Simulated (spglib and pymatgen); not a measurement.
```cif
data_NiSc6Te2
_chemical_formula_sum 'Sc6 Ni1 Te2'
_space_group_name_H-M_alt 'P-62m'
_space_group_IT_number 189
_space_group_name_Hall 'P -6 -2'
_cell_length_a 7.75674
_cell_length_b 7.75674
_cell_length_c 3.76030
_cell_angle_alpha 90.000
_cell_angle_beta 90.000
_cell_angle_gamma 120.000
loop_
_atom_site_label
_atom_site_type_symbol
_atom_site_symmetry_multiplicity
_atom_site_Wyckoff_symbol
_atom_site_fract_x
_atom_site_fract_y
_atom_site_fract_z
_atom_site_occupancy
Sc1 Sc 3 g 0.76338 0.76338 0.50000 1
Sc2 Sc 3 f 0.00000 0.60833 0.00000 1
Ni1 Ni 1 a 0.00000 0.00000 0.00000 1
Te1 Te 2 d 0.33333 0.66667 0.50000 1
```

Q: Describe the stacking of atomic layers parallel to (001) and the surface mesh of an ideal cut.

A: Surface mesh 7.757 Å × 7.757 Å, angle 120.0°, area 52.11 Å². The stacking repeats (up to a lateral shift) every 3.760 Å. Layers (atoms within 0.1 Å grouped), per mesh:

| layer | height (Å) | atoms | gap to next (Å) |
|---|---|---|---|
| 1 | 0.00 | Ni Sc3 | 1.88 |
| 2 | 1.88 | Sc3 Te2 | 1.88 |

Structure: Materials Project mp-10446, relaxed with DFT. By spglib and pymatgen, symprec 0.01 Å.
